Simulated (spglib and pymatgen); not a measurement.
# K4NaCl5 structure problem

```
CELL_PARAMETERS angstrom
     -4.87131     4.87131     3.10552
      4.87131    -4.87131     3.10552
      4.87131     4.87131    -3.10552
ATOMIC_POSITIONS crystal
  K  0.40310 0.20123 0.60433
  K  0.59690 0.79877 0.39567
  K  0.79877 0.40310 0.20187
  K  0.20123 0.59690 0.79813
  Na 0.00000 0.00000 0.00000
  Cl 0.28375 0.90713 0.19088
  Cl 0.71625 0.09287 0.80912
  Cl 0.09287 0.28375 0.37662
  Cl 0.90713 0.71625 0.62338
  Cl 0.50000 0.50000 0.00000
```

Task: Give the reciprocal lattice vectors (with 2π) and the volume of the Brillouin zone.

Result: rows in 1/Å:
```
0.0000  0.6449  1.0116
0.6449  0.0000  1.0116
0.6449  0.6449  0.0000
```

Zone volume 0.8415 Å⁻³.

Task: How many irreducible k-points remain of a Γ-centred 8×8×8 mesh, with time reversal?

Result: 78 of 512.

Coordinates from mp-1223871 of the Materials Project (computed, not measured). (spglib and pymatgen; tolerance 0.01 Å.)
